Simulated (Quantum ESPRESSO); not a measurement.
## Habitual settings against a tight run: SnO2 (I4_1/amd, 6 atoms in the cell)

Self-consistent single point.

```
CELL_PARAMETERS angstrom
     -2.04107     2.04107     5.22872
      2.04107    -2.04107     5.22872
      2.04107     2.04107    -5.22872
ATOMIC_POSITIONS crystal
  Sn 0.75000 0.25000 0.50000
  Sn 0.00000 0.00000 0.00000
  O  0.79652 0.79652 0.00000
  O  0.54652 0.04652 0.50000
  O  0.95348 0.45348 0.50000
  O  0.20348 0.20348 0.00000
```

Level of theory: PBEsol, GBRV 1.5 ultrasoft (PBESOL) pseudopotentials (plane waves; Quantum ESPRESSO).

Base settings: ecutwfc = 40 Ry; ecutrho = 200 Ry; occupations = fixed; potentials = {Sn: sn_pbesol_v1.4.uspp.F.UPF, O: o_pbesol_v1.2.uspp.F.UPF}; K_POINTS = automatic 9 9 9 0 0 0; nbnd = 32; conv_thr = 1e-09 Ry.

Tight run (finer mesh or higher cutoff; not a proven limit): ecutwfc: 40 Ry → 56 Ry; ecutrho: 200 Ry → 280 Ry; conv_thr: 1e-09 Ry → 7.3e-11 Ry; K_POINTS: automatic 9 9 9 0 0 0 → automatic 13 13 13 0 0 0. It gave top of the valence band (on the code's own zero) 6.16 eV; gap on the k-point mesh 0.96 eV; pressure -9.12 GPa; largest force (vector length) 0.404 eV/Å.

Quick runs, as changes from the base:
- A: the base itself
- B: ecutwfc: 40 Ry → 20 Ry; ecutrho: 200 Ry → 100 Ry; conv_thr: 1e-09 Ry → 7.3e-05 Ry; K_POINTS: automatic 9 9 9 0 0 0 → automatic 8 8 8 0 0 0
- C: ecutwfc: 40 Ry → 20 Ry; ecutrho: 200 Ry → 100 Ry; conv_thr: 1e-09 Ry → 7.3e-06 Ry; pseudopotentials: {Sn: sn_pbesol_v1.4.uspp.F.UPF, O: o_pbesol_v1.2.uspp.F.UPF} → {Sn: sn_lda_v1.4.uspp.F.UPF, O: o_lda_v1.2.uspp.F.UPF}; K_POINTS: automatic 9 9 9 0 0 0 → automatic 4 4 4 0 0 0 [LDA (PZ)]
- D: ecutwfc: 40 Ry → 32 Ry; ecutrho: 200 Ry → 160 Ry; occupations: fixed → smearing; nbnd: 32 → default; K_POINTS: automatic 9 9 9 0 0 0 → automatic 6 6 6 0 0 0; smearing: default → fd; degauss: default → 0.0099958 Ry
- E: ecutwfc: 40 Ry → 28 Ry; ecutrho: 200 Ry → 140 Ry; pseudopotentials: {Sn: sn_pbesol_v1.4.uspp.F.UPF, O: o_pbesol_v1.2.uspp.F.UPF} → {Sn: sn_lda_v1.4.uspp.F.UPF, O: o_lda_v1.2.uspp.F.UPF}; K_POINTS: automatic 9 9 9 0 0 0 → automatic 4 4 4 0 0 0 [LDA (PZ)]
- F: ecutwfc: 40 Ry → 24 Ry; ecutrho: 200 Ry → 120 Ry; conv_thr: 1e-09 Ry → 7.3e-06 Ry; pseudopotentials: {Sn: sn_pbesol_v1.4.uspp.F.UPF, O: o_pbesol_v1.2.uspp.F.UPF} → {Sn: sn_lda_v1.4.uspp.F.UPF, O: o_lda_v1.2.uspp.F.UPF}; K_POINTS: automatic 9 9 9 0 0 0 → automatic 3 3 3 0 0 0 [LDA (PZ)]

Dashes: time of B, C, E, F, under 30 s; energy of C, E, F, another energy zero; gap of D, no gap found.

Gaps are read on each run's own mesh, which may miss the band edges.

† marks runs with another functional, U, potentials or spin treatment: their distance from the tight run is not a convergence error alone.

The count of work is k-points × plane waves × bands × iterations; it is no time. Core times come from one kind of shared machine and are given to one figure; runs under 30 s give none.

The starting cell comes from a database of computed structures (which also holds hypothetical and non-ambient phases and stackings), without a prior relaxation at this level. Its lattice was rescaled by a random factor within 2.5 % of one. In the base run, with a pressure of about -8 GPa the cell is away from its equilibrium volume at this level.

```
run  energy less tight (meV/atom)  pressure less tight (GPa)  largest miss in a force vector (eV/Å)  gap on the mesh less tight (eV)  count of work / tight  core time / tight (rough)
---  ----------------------------  -------------------------  -------------------------------------  -------------------------------  ---------------------  -------------------------
A                            51.4                       0.73                                  0.002                           -0.002                   0.23                        0.4
B                          2962.1                     -88.34                                  0.069                           -0.286                  0.030                          –
C†                              –                     -93.86                                  0.155                           -0.353                 0.0078                          –
D                           140.0                      -8.57                                  0.000                                –                  0.059                       0.08
E†                              –                     -28.80                                  0.069                           -0.102                  0.022                          –
F†                              –                     -53.83                                  0.155                           -0.109                 0.0047                          –
```

Among the runs at the tight run's level, the energy misses run from 51.4 to 2962.1 meV/atom.
